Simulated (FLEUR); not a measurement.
# Convergence study of the basis cutoff for Ta2N (P3m1, 3 atoms in the cell)

```yaml
crystal:
  lattice:
    - [3.12220, 0.00000, 0.00000]
    - [-1.56110, 2.70390, 0.00000]
    - [0.00000, 0.00000, 4.88445]
  atoms:
    - { symbol: Ta, position: [0.66667, 0.33333, 0.75553] }
    - { symbol: Ta, position: [0.33333, 0.66667, 0.25471] }
    - { symbol: N, position: [0.00000, 0.00000, 0.00000] }
```

Computed with PBE, all-electron FLAPW (FLEUR), scalar-relativistic valence.

Base settings: Kmax = 4.4 1/bohr; GmaxXC = 15.4 1/bohr; xcFunctional = pbe; jspins = 1; l_soc = F; mode = hist; fermiSmearingEnergy = 0.00367493 Htr; mesh (inpgen div1-3) = 4 4 3; inpgen gamma flag = true; Gmax = 15.4 1/bohr.

Moved along: Gmax, GmaxXC.

The second cell is the first with its lattice scaled by 0.98.

The mesh stays at the base's, so the ladder's end is converged at best in this setting alone.

Only quantities that move along the ladder and can be compared are tabulated.

Core times come from one kind of shared machine, to one figure; runs under 30 s give none.

The starting cell comes from a database of computed structures (which also holds hypothetical and non-ambient phases and stackings), without a prior relaxation at this level. Its lattice was rescaled by up to half a per cent. One atom was moved a little off its site on purpose. Spin polarisation is off; with an odd number of electrons in the cell that forces a metal, and a magnetic state may lie lower. Values depend on the basis (sphere radii, cutoffs, local orbitals), which need not be converged.

| Kmax | free energy less the last step's (meV/atom) | energy of the compressed cell less the first (meV/atom) | largest difference of a force vector from the last step's (eV/Å) | core time / last (rough) |
|---|---|---|---|---|
| 2.6 1/bohr | 5438.52 | -148.95 | 1.940 | – |
| 2.78 1/bohr | 3538.08 | 5.92 | 1.053 | – |
| 2.95 1/bohr | 2452.94 | -62.42 | 0.472 | – |
| 3.11 1/bohr | 1602.65 | -21.93 | 0.244 | – |
| 3.26 1/bohr | 1087.32 | 42.45 | 0.118 | – |
| 3.41 1/bohr | 739.10 | 6.29 | 0.147 | – |
| 3.68 1/bohr | 364.76 | 30.76 | 0.128 | – |
| 3.94 1/bohr | 182.95 | 32.38 | 0.071 | 0.3 |
| 4.17 1/bohr | 96.18 | 39.03 | 0.042 | 0.3 |
| 4.4 1/bohr | 51.35 | 40.14 | 0.022 | 0.3 |
| 4.61 1/bohr | 29.72 | 37.63 | 0.019 | 0.4 |
| 4.82 1/bohr | 16.37 | 37.49 | 0.015 | 0.4 |
| 5.11 1/bohr | 7.15 | 38.08 | 0.012 | 0.5 |
| 5.39 1/bohr | 3.06 | 38.26 | 0.006 | 0.6 |
| 5.82 1/bohr | 0.00 | 38.56 | 0.000 | 1 |

Coarsest Kmax that holds the forces within 0.01 eV/Å: not settled: the last two steps still differ by 0.006 eV/Å, over half the tolerance, so the ladder does not show it.

Coarsest Kmax that holds the free energy within 5 meV/atom: not settled: the last two steps still differ by 3.1 meV/atom, over half the tolerance, so the ladder does not show it.

Coarsest Kmax that holds the energy of the compressed cell less the first within 2 meV/atom of the last step, with all finer ones: 4.17 1/bohr, at about 0.3 of the last step's time; the step before is off by 6.2 meV/atom.
